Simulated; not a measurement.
# Rb2GeBr5Cl (vacancy-ordered double perovskite-derived) (I4mm): a band-gap study from PBE to G0W0 at the band limit

The study climbs from cheap functionals to G0W0 on Rb2GeBr5Cl (vacancy-ordered double perovskite-derived) (I4mm) and then asks what each convergence step is worth.

Calculated with an electronic-structure code; density functionals, hybrids, G0W0, plane waves, PAW.

## 1. Starting point

It takes space group I4mm (No. 107, tetragonal). Conventional cell: a = 6.590 Å, b = 6.590 Å, c = 9.320 Å, α = 90.00°, β = 90.00°, γ = 90.00°. Nearest to Rb lie 10 Br at 3.30 Å and 2 Cl at 3.30 Å. Nearest to Ge lie 5 Br at 2.20 Å and 1 Cl at 2.20 Å. Nearest to Cl lie 1 Ge at 2.20 Å and 4 Rb at 3.30 Å. Nearest to Br lie 1 Ge at 2.20 Å and 4 Rb at 3.30 Å. Nearest to Br lie 1 Ge at 2.20 Å and 4 Rb at 3.30 Å. It derives from Rb2GeCl6. Farther neighbours and most contacts between anions are not listed.

Coordinates:

```cif
data_structure
_symmetry_space_group_name_H-M 'P 1'
_symmetry_Int_Tables_number 1
_cell_length_a 6.5904
_cell_length_b 6.5904
_cell_length_c 6.5904
_cell_angle_alpha 120.000
_cell_angle_beta 120.000
_cell_angle_gamma 90.000
_cell_volume 202.40
loop_
_atom_site_label
_atom_site_type_symbol
_atom_site_fract_x
_atom_site_fract_y
_atom_site_fract_z
_atom_site_occupancy
Rb1 Rb 0.25000 0.75000 0.50000 1
Rb2 Rb 0.75000 0.25000 0.50000 1
Ge3 Ge 0.00000 0.00000 0.00000 1
Cl4 Cl 0.76415 0.76415 0.00000 1
Br5 Br 0.23585 0.76415 0.00000 1
Br6 Br 0.76415 0.23585 0.00000 1
Br7 Br 0.23585 0.23585 0.00000 1
Br8 Br 0.23585 0.23585 0.47170 1
Br9 Br 0.76415 0.76415 0.52830 1
```

The start is a generated structure, not a measured one.

## 2. Relaxing the structure

A relaxation at this level of theory: leftover forces would pass straight into the levels.

This step: DFT, PBE, plane waves, PAW; PAW set soft_1.

Input file input.yaml:

```yaml
crystal:
  lattice:
    - [-3.2951819235, 3.2951819235, 4.6600909668]
    - [3.2951819235, -3.2951819235, 4.6600909668]
    - [3.2951819235, 3.2951819235, -4.6600909668]
  atoms:
    - { symbol: Rb, position: [0.25, 0.75, 0.5] }
    - { symbol: Rb, position: [0.75, 0.25, 0.5] }
    - { symbol: Ge, position: [0.0, 0.0, 0.0] }
    - { symbol: Cl, position: [0.7641509434, 0.7641509434, 0.0] }
    - { symbol: Br, position: [0.2358490566, 0.7641509434, 0.0] }
    - { symbol: Br, position: [0.7641509434, 0.2358490566, 0.0] }
    - { symbol: Br, position: [0.2358490566, 0.2358490566, 0.0] }
    - { symbol: Br, position: [0.2358490566, 0.2358490566, 0.4716981132] }
    - { symbol: Br, position: [0.7641509434, 0.7641509434, 0.5283018868] }
kpoints:
  mp_grid: { grid: [4, 4, 4] }
hamiltonian:
  xc: pbe
  pseudopotentials: { kind: paw, paw: { folder: soft_1 } }
scf:
  occupations: { method: fermi_dirac, width: 0.02 }
relax:
  f_tol: 0.01
  max_steps: 100
  cell: {}
output:
  write_density: true
  write_potential: true
  elf: true
  volumetric_format: npy
```

The run is started by

```console
> dft run input.yaml --threads 2 --pin off --max-ram 92160MiB --backend cuda --events-out ev --progress --plain --runs-dir out --devices 1 --max-vram 13GiB
```

Numbers of over 12 decimals in the logs are rounded to 6 here.

The program printed:

```text
GPUs: using 1 of 1 available (devices: 1).
Engine: dft, x86_64-unknown-linux-gnu
Pseudopotentials: kind: paw
Pseudopotential: Rb, paw, valence charge 9, recommended cutoff 420 eV (normal), soft_1/Rb.paw
Pseudopotential: Ge, paw, valence charge 14, recommended cutoff 420 eV (normal), soft_1/Ge.paw
Pseudopotential: Cl, paw, valence charge 7, recommended cutoff 420 eV (normal), soft_1/Cl.paw
Pseudopotential: Br, paw, valence charge 7, recommended cutoff 420 eV (normal), soft_1/Br.paw
Functional definition: PBE
  parameter kappa = 0.804
  parameter beta = 0.066725
  exchange = pbe_x(kappa = kappa, mu = beta*pi^2/3)
  correlation = pbe_c(beta = beta)
device memory: the entry about to start is reckoned to put 2.4 GiB on a device that reports 60.7 GiB free (of which the cap on the GPU budget leaves the run 13.0 GiB)
GPU FFT provider: cuFFT
GPU libraries: cuBLAS 13.8.2, cuFFT 12.4.0, cuSOLVER 12.3.4
Crystal: 9 atoms, lattice volume = 202.401 Å³
Basis set: ecut = 420 eV, 3839 PW (Γ), exchange–correlation on 90×90×90 points (8 copies of the dense FFT grid, shifted against one another)
Bands: 46, of which v1, the nominal top of the filled ones, is band 37 counted from 1 (36 counted from 0)
Symmetry: 8 space group operations
Space group: I4mm (ITA 107), of the structure as read, at distance tolerance 5.9e-5 Å
k-points: 13 of 64 (time reversal used)
Non-local potential: Rb, projectors of the file, l = 0: 3, l = 1: 2, l = 2: 2
Non-local potential: Ge, projectors of the file, l = 0: 2, l = 1: 2, l = 2: 3, l = 3: 1
Non-local potential: Cl, projectors of the file, l = 0: 2, l = 1: 2, l = 2: 1
Non-local potential: Br, projectors of the file, l = 0: 2, l = 1: 2, l = 2: 2
PAW form: soft (Blöchl's): semilocal exchange-correlation on the pseudo side does not see the compensation charge
PAW one-centre angular grid: Rb, 110 points (default); XC on 64 Gauss nodes
PAW one-centre angular grid: Ge, 590 points (default); XC on 64 Gauss nodes
PAW one-centre angular grid: Cl, 110 points (default); XC on 64 Gauss nodes
PAW one-centre angular grid: Br, 110 points (default); XC on 64 Gauss nodes
Initial density: superposition of atomic densities (chi_scale 0.1, normalization cell, long waves kept (reshape's long-wave potential 0.00 eV rms))
Initial wavefunctions: pseudopotential atomic-orbital guess
GPU buffer pool allocated for 91125 grid points (all kernels)
GPU transforms: local potential and band sums: pruned to the plane-wave sphere, on 45×45×45
Functional: x = pbe(κ = 0.804, μ = 0.219515), c = pbe(β = 0.066725)
SCF iter   1: F=—  HF=-25832.991087 eV  |F-HF|=—  |Δ(HF+E_count)|=         —  Δρ=4.43e-2  dr2=6.19e0  ethr=3.10e-3  ⟨swp⟩=10.1  Hψ=3257  notcnv=0
[...]
SCF converged after 6 iterations
Free energy (F): -25835.481075 eV
Harris-Foulkes:  -25835.481075 eV  (|F-HF|=3.46e-10)
Internal energy: -25835.481075 eV  (E = F + TS)
E sigma→0 (E₀):  -25835.481075 eV
Fermi energy:    2.550141 eV
--- Per-component energies (eV) ---
  E_band       = -530.363134
  E_kinetic    = 1263.293958
  E_local      = -5829.671655  (includes V_loc(G=0)·N_el)
  E_nonlocal   = 884.470322
  E_hartree    = 2271.192945
  E_xc         = -1409.939567
  E_vxc        = -982.074092  (∫ρ·V_xc dr)
  E_paw        = -19490.216337  (= ΣΔE_a)
  E_vpaw       = -408.767348  (= ΣTr[D̂ρ^β])
  E_aug_tail   = 0.000081  (compensation charges beyond the density's cutoff)
  E_ewald      = -3524.610822
  E_smearing   = -0.000000  (= −TS)
  E_closure    = -0.000000  (closes the sum)
  Σ components = -25835.481075   (vs F -25835.481075, Δ=0.00e0)
--- Forces (eV/Å), atoms counted from 1 ---
  atom   1  Rb    -0.00000000     0.00000000     0.00256175
  atom   2  Rb     0.00000000    -0.00000000     0.00256175
  atom   3  Ge     0.00000000    -0.00000000     0.00760834
  atom   4  Cl     0.00000000    -0.00000000    -0.00070689
  atom   5  Br     0.00064185    -0.00064185    -0.00134368
  atom   6  Br    -0.00064185     0.00064185    -0.00134368
  atom   7  Br    -0.00000000     0.00000000    -0.00665085
  atom   8  Br    -0.00064185    -0.00064185    -0.00134368
  atom   9  Br     0.00064185     0.00064185    -0.00134368
  max |Σ_I F_I| component: 6.06e-7 eV/Å
--- Stress (GPa, compression-positive) ---
        0.008704       0.000000       0.000000
        0.000000       0.008704      -0.000000
        0.000000      -0.000000      -0.004617
  P = ⅓ Tr σ = 0.0043 GPa (0.043 kbar)
--- Band table (eV; the first three rows and the last of 13) ---
  k-point 0: bands = [... 33 lower, 1.5298, 2.0048, 2.0048, 2.1091, 2.9724, 6.7232, 7.2446, 7.2446, ... 5 higher]
  k-point 1: bands = [... 33 lower, 1.4554, 1.7059, 1.7850, 1.9925, 3.5133, 7.4281, 7.5120, 7.5526, ... 5 higher]
  k-point 2: bands = [... 33 lower, 1.3869, 1.4018, 1.4062, 1.9797, 3.9649, 7.7414, 7.9401, 8.0116, ... 5 higher]
  k-point 12: bands = [... 33 lower, 1.3703, 1.4172, 1.4172, 2.0878, 3.8870, 7.7156, 7.7156, 8.2267, ... 5 higher]
--- Relaxed structure (10 steps of the walk, 10 accepted, 2 SCFs on fresh bases) ---
  F+E_penalty+E_count = -25835.48107516 eV   max|allowed force component| = 7.608e-3 eV/Å   (the final SCF, on the basis selected at the relaxed cell)
  cell:  # Å, volume = 308.1737 Å³
    - [-3.795259, 3.795259, 5.348754]
    - [3.795259, -3.795259, 5.348754]
    - [3.795259, 3.795259, -5.348754]
  atoms:
    - { symbol: Rb, position: [0.248844, 0.748844, 0.500000] }
    - { symbol: Rb, position: [0.748844, 0.248844, 0.500000] }
    - { symbol: Ge, position: [-0.00274437, -0.00274437, 2.9246799928057234e-19] }
    - { symbol: Cl, position: [0.778705, 0.778705, 2.9246799928056883e-19] }
    - { symbol: Br, position: [0.232932, 0.763249, 0.0] }
    - { symbol: Br, position: [0.763249, 0.232932, 0.0] }
    - { symbol: Br, position: [0.233989, 0.233989, 2.9246799928057018e-19] }
    - { symbol: Br, position: [0.232932, 0.232932, 0.469683] }
    - { symbol: Br, position: [0.763249, 0.763249, 0.530317] }
```

Elapsed: 17 s, on 1 × NVIDIA H100 80GB HBM3 (shared by 6 runs) with 2 threads of AMD EPYC 7R13 (Zen 3), shared host; peak memory 1 GiB; 21 s of CPU time.

Relaxation path:

```
step  energy less that of the first step (eV)  largest force component (eV/Å)  pressure (GPa)  volume (Å³)
   1                                   0.0000                          4.8622           25.30       202.40
   2                                  -4.1796                          0.4169            7.61       232.79
   3                                  -5.0429                          0.5615            2.99       266.86
   4                                  -5.2507                          0.2332            0.86       287.64
   5                                  -5.2808                          0.0958            0.02       297.08
   6                                  -5.2818                          0.0555           -0.01       298.30
   7                                  -5.2818                          0.0387            0.03       298.97
   8                                  -5.2821                          0.0038            0.00       298.65
  9*                                  -5.3480                          0.0127            0.32       298.65
  10                                  -5.3565                          0.0362            0.10       305.06
  11                                  -5.3575                          0.0077            0.01       308.17
 12*                                  -5.3580                          0.0076            0.00       308.17
```

Relaxation steps marked * repeat the geometry before them on a plane-wave basis chosen anew for their cell, so energy and pressure can jump there.

Forces are held to the 8 operations that the run works with; a distortion that breaks them can't arise in this run.

| cell as run | before | after | change |
| --- | --- | --- | --- |
| a (Å) | 6.590 | 7.577 | +15.0 % |
| b (Å) | 6.590 | 7.577 | +15.0 % |
| c (Å) | 6.590 | 7.577 | +15.0 % |
| α (°) | 120.00 | 119.89 | -0.1 % |
| β (°) | 120.00 | 119.89 | -0.1 % |
| γ (°) | 90.00 | 90.20 | +0.2 % |
| volume (Å³/atom) | 22.49 | 34.24 | +52.3 % |

The atoms that moved most (Å, as changes of fractional coordinates times the final cell):

```
atom      dx      dy      dz  length
 Cl4   0.000   0.000   0.156   0.156
 Ge3   0.000   0.000  -0.029   0.029
 Br5   0.008  -0.008  -0.020   0.023
 Br6  -0.008   0.008  -0.020   0.023
 Br8  -0.008  -0.008  -0.020   0.023
 Br9   0.008   0.008  -0.020   0.023
 Br7   0.000   0.000  -0.020   0.020
 Rb1   0.000   0.000  -0.012   0.012
```

The relaxed structure:

```cif
data_structure
_symmetry_space_group_name_H-M 'P 1'
_symmetry_Int_Tables_number 1
_cell_length_a 7.5774
_cell_length_b 7.5774
_cell_length_c 7.5774
_cell_angle_alpha 119.886
_cell_angle_beta 119.886
_cell_angle_gamma 90.198
_cell_volume 308.17
loop_
_atom_site_label
_atom_site_type_symbol
_atom_site_fract_x
_atom_site_fract_y
_atom_site_fract_z
_atom_site_occupancy
Rb1 Rb 0.24884 0.74884 0.50000 1
Rb2 Rb 0.74884 0.24884 0.50000 1
Ge3 Ge 0.99726 0.99726 0.00000 1
Cl4 Cl 0.77870 0.77870 0.00000 1
Br5 Br 0.23293 0.76325 0.00000 1
Br6 Br 0.76325 0.23293 0.00000 1
Br7 Br 0.23399 0.23399 0.00000 1
Br8 Br 0.23293 0.23293 0.46968 1
Br9 Br 0.76325 0.76325 0.53032 1
```

## 3. PBE bands

The cheap functional maps the bands first; the places of the edges decide which points the dearer methods must see.

Input file input.yaml:

```yaml
crystal:
  lattice:
    - [-3.7952591035, 3.7952591035, 5.3487544708]
    - [3.7952591035, -3.7952591035, 5.3487544708]
    - [3.7952591035, 3.7952591035, -5.3487544708]
  atoms:
    - { symbol: Rb, position: [0.2488435513, 0.7488435513, 0.5] }
    - { symbol: Rb, position: [0.7488435513, 0.2488435513, 0.5] }
    - { symbol: Ge, position: [-0.0027443698, -0.0027443698, 0.0] }
    - { symbol: Cl, position: [0.7787045271, 0.7787045271, 0.0] }
    - { symbol: Br, position: [0.2329323172, 0.7632493297, 0.0] }
    - { symbol: Br, position: [0.7632493297, 0.2329323172, 0.0] }
    - { symbol: Br, position: [0.2339894463, 0.2339894463, 0.0] }
    - { symbol: Br, position: [0.2329323172, 0.2329323172, 0.4696829876] }
    - { symbol: Br, position: [0.7632493297, 0.7632493297, 0.5303170124] }
kpoints:
  mp_grid: { grid: [4, 4, 4] }
  band_path:
    path:
      - [[0.0, 0.0, 0.0], [0.0, 0.0, 0.5], [0.25, 0.25, 0.25], [0.0, 0.5, 0.0], [0.0, 0.0, 0.0], [0.5, 0.5, -0.5], [0.375, 0.625, -0.375]]
      - [[-0.375, 0.375, 0.375], [0.0, 0.0, 0.0]]
      - [[0.0, 0.0, 0.5], [-0.25, 0.25, 0.5]]
      - [[0.5, 0.5, -0.25], [0.5, 0.5, -0.5]]
    npoints: 10
hamiltonian:
  xc: pbe
  pseudopotentials: { kind: paw, paw: { folder: soft_1 } }
scf:
  occupations: { method: fermi_dirac, width: 0.02 }
  n_extra_bands: 7
output:
  eigenvalues: true
  forces: true
  stress: true
  write_density: true
  write_potential: true
  elf: true
  volumetric_format: npy
```

The program printed:

```text
[...]
GPUs: using 1 of 1 available (devices: 1).
[...]
GPU FFT provider: cuFFT
GPU libraries: cuBLAS 13.8.2, cuFFT 12.4.0, cuSOLVER 12.3.4
Crystal: 9 atoms, lattice volume = 308.174 Å³
Basis set: ecut = 420 eV, 5977 PW (Γ), exchange–correlation on 108×108×108 points (8 copies of the dense FFT grid, shifted against one another)
Bands: 44, of which v1, the nominal top of the filled ones, is band 37 counted from 1 (36 counted from 0)
Symmetry: 8 space group operations
[...]
k-points: 13 of 64 (time reversal used)
[...]
GPU buffer pool allocated for 157464 grid points (all kernels)
[...]
SCF iter   1: F=—  HF=-25838.308879 eV  |F-HF|=—  |Δ(HF+E_count)|=         —  Δρ=3.50e-2  dr2=5.78e0  ethr=3.10e-3  ⟨swp⟩=11.5  Hψ=3099  notcnv=0
[...]
SCF iter  10: F=-25835.481075 eV  HF=-25835.481075 eV  |F-HF|=5.49e-8  |Δ(HF+E_count)|=   3.81e-7  Δρ=2.55e-6  dr2=3.08e-8  ethr=1.35e-10  ⟨swp⟩=21.8  Hψ=5548  notcnv=0
SCF 1 converged in 10 iterations: F = -25835.481075 eV  dr2 = 3.08e-8
[...]
NSCF: frozen V_eff on 94 k-points
SCF converged after 10 iterations
Free energy (F): -25835.481075 eV
[...]
Internal energy: -25835.481075 eV  (E = F + TS)
E sigma→0 (E₀):  -25835.481075 eV
Fermi energy:    2.550159 eV
[...]
--- Forces (eV/Å), atoms counted from 1 ---
  atom   1  Rb    -0.00000000    -0.00000000     0.00255558
  atom   2  Rb     0.00000000    -0.00000000     0.00255558
  atom   3  Ge     0.00000000    -0.00000000     0.00762102
  atom   4  Cl    -0.00000000     0.00000000    -0.00069419
  atom   5  Br     0.00063509    -0.00063509    -0.00134534
  atom   6  Br    -0.00063509     0.00063509    -0.00134534
  atom   7  Br     0.00000000     0.00000000    -0.00666686
  atom   8  Br    -0.00063509    -0.00063509    -0.00134534
  atom   9  Br     0.00063509     0.00063509    -0.00134534
  max |Σ_I F_I| component: 1.02e-5 eV/Å
--- Stress (GPa, compression-positive) ---
        0.008727      -0.000000      -0.000000
       -0.000000       0.008727       0.000000
       -0.000000      -0.000000      -0.004642
  P = ⅓ Tr σ = 0.0043 GPa (0.043 kbar)
--- Band table (eV; the first three rows and the last of 13) ---
  k-point 0: bands = [... 33 lower, 1.5298, 2.0049, 2.0049, 2.1091, 2.9724, 6.7232, 7.2447, 7.2447, ... 3 higher]
  k-point 1: bands = [... 33 lower, 1.4554, 1.7059, 1.7850, 1.9926, 3.5134, 7.4281, 7.5120, 7.5526, ... 3 higher]
  k-point 2: bands = [... 33 lower, 1.3869, 1.4019, 1.4063, 1.9798, 3.9649, 7.7414, 7.9401, 8.0116, ... 3 higher]
  k-point 12: bands = [... 33 lower, 1.3704, 1.4173, 1.4173, 2.0878, 3.8871, 7.7156, 7.7156, 8.2267, ... 3 higher]
```

It took 7.6 s on 1 × NVIDIA H100 80GB HBM3 (shared by 6 runs) with 2 threads; peak memory 1.1 GiB.

The column dr2 measures how far the density is from self-consistency, as an energy; F and HF (Harris–Foulkes) agree once it is small.

Numbers from this step:

* pressure: 0.004271 GPa
* filled bands: 37
* gap: 0.8632 eV
* valence top at: Γ
* conduction bottom at: Γ
* least direct gap: 0.8632 eV

The gap is direct, at Γ.

Electronic bands along the path, in eV, zero at the top of the highest nominally filled band:

```
     point  band 34  band 35  band 36  band 37  band 38  band 39  band 40  band 41
         Γ    -0.58    -0.10    -0.10     0.00     0.86     4.61     5.14     5.14
   halfway    -0.65    -0.40    -0.32    -0.12     1.40     5.32     5.40     5.44
         X    -0.72    -0.71    -0.70    -0.13     1.86     5.63     5.83     5.90
   halfway    -0.71    -0.71    -0.60    -0.20     1.86     5.68     5.83     5.84
         P    -0.73    -0.71    -0.38    -0.38     1.86     5.77     5.78     5.78
   halfway    -0.74    -0.50    -0.35    -0.34     1.74     5.05     5.93     6.17
         N    -0.55    -0.33    -0.32    -0.27     1.62     4.65     5.96     6.10
   halfway    -0.58    -0.25    -0.22    -0.14     1.26     4.92     5.15     5.60
         Γ    -0.58    -0.10    -0.10     0.00     0.86     4.61     5.14     5.14
   halfway    -0.65    -0.39    -0.39    -0.01     1.36     5.35     5.38     5.38
         M    -0.74    -0.69    -0.69    -0.02     1.78     5.61     5.61     6.12
   halfway    -0.72    -0.68    -0.68    -0.06     1.79     5.50     5.69     6.13
         S    -0.67    -0.63    -0.56    -0.15     1.79     5.27     5.90     6.11
jump to S0    -0.67    -0.63    -0.56    -0.15     1.79     5.27     5.90     6.11
   halfway    -0.54    -0.35    -0.24    -0.23     1.42     4.96     5.38     5.69
         Γ    -0.58    -0.10    -0.10     0.00     0.86     4.61     5.14     5.14
 jump to X    -0.72    -0.71    -0.70    -0.13     1.86     5.63     5.83     5.90
   halfway    -0.75    -0.73    -0.57    -0.20     1.85     5.54     5.84     5.96
         R    -0.77    -0.73    -0.38    -0.31     1.83     5.45     5.78     6.07
 jump to G    -0.77    -0.73    -0.38    -0.31     1.83     5.45     5.78     6.07
   halfway    -0.74    -0.71    -0.61    -0.10     1.80     5.52     5.66     6.13
         M    -0.74    -0.69    -0.69    -0.02     1.78     5.61     5.61     6.12
```

Valence density in the ab plane of the cell as run, not the conventional one, at fractional z = 0.000, with atoms of Ge and Cl and Br within 0.2 Å of it. It is the smooth field of the valence electrons, not physical close to the nuclei.

Ten steps, logarithmic in the rise over the least value, from '0' (0 e/Å³) to '9' (34 e/Å³), each cell a mean:
```
852100000000000001138
421111100000000122123
111222210000002333211
012222321000012333321
012310221000013323320
002321221000012333310
001233210000001232200
000122100000000111000
000000000000000000000
000000000000000000000
000000000000000000000
000000000000000000000
000011100000000111000
001222210000001222100
001232221000012223210
012310221000023102210
012321321000023212210
112233220000012332211
211222110000001222112
641111000000000011125
962100000000000000148
```
Columns run along a (7.6 Å), rows up along b (7.6 Å). Atoms in or near the plane, at fractional coordinates: Ge at (0.00, 0.00), Cl at (0.78, 0.78), Br at (0.23, 0.76), Br at (0.76, 0.23), Br at (0.23, 0.23).

Electrostatic potential energy in the ab plane of the cell as run, not the conventional one, at fractional z = 0.000, with atoms of Ge and Cl and Br within 0.2 Å of it. With pseudopotentials it is smooth inside the atoms' cores, unlike the true potential.

Ten even steps from '0' (-58 eV) to '9' (8 eV), each cell a mean:
```
656899999999999999756
567888999999999988865
788755799999998655787
998410379999997333589
997200169999996333589
998300269999997333699
999743589999999767899
999988899999999999999
999999999999999999999
999999999999999999999
999999999999999999999
999999999999999999999
999999999999999999999
999866799999998667999
998511379999985213799
997200169999983000589
997300169999984001589
888632589999997324788
678877899999999878876
557899999999999999865
656899999999999999756
```
Columns run along a (7.6 Å; values clipped at the 3rd and 97th percentile), rows up along b (7.6 Å). Atoms in or near the plane, at fractional coordinates: Ge at (0.00, 0.00), Cl at (0.78, 0.78), Br at (0.23, 0.76), Br at (0.76, 0.23), Br at (0.23, 0.23).

(Part 1 of 2 ends here.)

[Paths, hosts, dates, memory and timing lines, banners, echoed tables and standing remarks are left out of the program output.]

[Logs are printed without paths, hosts, clocks, repeated set-up lines and the standing remarks that a program may print on its own settings, such as how far it seeks lower states.]

[Runs of the session that timed out or met a known fault of the program may be left out.]

[Cells called generated may have been cut or substituted from an entry of the Crystallography Open Database or the Materials Project.]

[Hosts, paths, dates, database ids (printed as entryN), source tags and the programs' standing remarks are cut or masked in the printed files.]
